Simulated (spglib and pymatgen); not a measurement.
Space group I4₁/acd, origin choice 1 (No. 142); a = 5.814 Å, b = 5.814 Å, c = 25.386 Å, α = 90.00°, β = 90.00°, γ = 90.00°

| atom | site | symmetry | x | y | z |
|---|---|---|---|---|---|
| K | 16d | 2.. | 0.0000 | 0.0000 | 0.0710 |
| Cu | 8b | 2.22 | 0.0000 | 0.0000 | 0.2500 |
| F | 16f | ..2 | 0.2318 | 0.2318 | 0.2500 |
| F | 16d | 2.. | 0.0000 | 0.0000 | 0.1733 |

Question: Treat the ions as point charges K +1, Cu +2, F -1: what are the Madelung potentials and the lattice sum per formula unit?

Answer: Ewald energy -53.76 eV per K2CuF4 (-5187 kJ/mol). Potentials: K (16d) -9.48 V, Cu (8b) -21.95 V, F (16f) 12.00 V, F (16d) 10.33 V (zero of potential: the cell average). This is the point-charge term alone, without repulsion, polarisation or covalency.

Coordinates from mp-2865 of the Materials Project (computed, not measured). (spglib and pymatgen; tolerance 0.01 Å.)
